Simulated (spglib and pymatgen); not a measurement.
```
CELL_PARAMETERS angstrom
      3.54895     0.00000     0.00000
      0.00000     3.54895     0.00000
      0.00000     0.00000    10.61687
ATOMIC_POSITIONS crystal
  Ga 0.00000 0.00000 0.33285
  Ga 0.00000 0.00000 0.66715
  Fe 0.00000 0.00000 0.00000
  Ni 0.50000 0.50000 0.00000
  Ni 0.50000 0.50000 0.33025
  Ni 0.50000 0.50000 0.66975
  Ni 0.50000 0.00000 0.15922
  Ni 0.50000 0.00000 0.84078
  Ni 0.00000 0.50000 0.15922
  Ni 0.00000 0.50000 0.84078
  Ni 0.50000 0.00000 0.50000
  Ni 0.00000 0.50000 0.50000
```

Task: Write the same structure as an XYZ file.

Result: 
```xyz
12
Lattice="3.5490 0.0000 0.0000 0.0000 3.5490 0.0000 0.0000 0.0000 10.6169" Properties=species:S:1:pos:R:3 pbc="T T T"
Ga     0.0000     0.0000     3.5338
Ga     0.0000     0.0000     7.0830
Fe     0.0000     0.0000     0.0000
Ni     1.7745     1.7745     0.0000
Ni     1.7745     1.7745     3.5062
Ni     1.7745     1.7745     7.1106
Ni     1.7745     0.0000     1.6904
Ni     1.7745     0.0000     8.9265
Ni     0.0000     1.7745     1.6904
Ni     0.0000     1.7745     8.9265
Ni     1.7745     0.0000     5.3084
Ni     0.0000     1.7745     5.3084
```

Coordinates from mp-1225169 of the Materials Project (computed, not measured). Analysis: spglib and pymatgen, 0.01 Å.
